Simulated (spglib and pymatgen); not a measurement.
Simulated powder pattern, Cu Kα1, λ = 1.54056 Å (kinematic, ideal powder, no thermal factors, no anomalous dispersion; the 14 strongest lines at most, above 1 %, up to 2θ = 90°):

```csv
2θ (°),I/Imax (%)
22.63,15
32.58,42
33.03,100
33.24,38
36.76,11
37.83,20
39.55,33
40.09,43
52.59,20
54.23,12
55.88,13
64.12,21
67.63,12
70.43,11
```

**Question.** Which structure gives this pattern?
A) Eu2Zn3Ge, Pmc2₁ (No. 26), a = 4.5534 Å, b = 7.7524 Å, c = 7.4901 Å, α = β = γ = 90.00°
B) Eu2ZnSb2, P-6m2 (No. 187), a = b = 4.6752 Å, c = 8.1336 Å, α = β = 90.00°, γ = 120.00°
C) EuAgGe, C2/m (No. 12), a = 10.8379 Å, b = 4.6830 Å, c = 7.6410 Å, α = γ = 90.00°, β = 133.47°
D) Eu2ZnGe3, C2/m (No. 12), a = 9.0221 Å, b = 8.4682 Å, c = 8.6171 Å, α = γ = 90.00°, β = 121.50°

**Answer.** A, Eu2Zn3Ge, Pmc2₁ (No. 26), a = 4.5534 Å, b = 7.7524 Å, c = 7.4901 Å, α = β = γ = 90.00°

Other candidates: EuAgGe, DFT-relaxed, Materials Project mp-1225254; Eu2ZnGe3, DFT-relaxed, Materials Project mp-1102922; Eu2ZnSb2, DFT-relaxed, Materials Project mp-1225256.

Coordinates from mp-1103795 of the Materials Project (computed, not measured). Analysis: spglib and pymatgen, 0.01 Å.
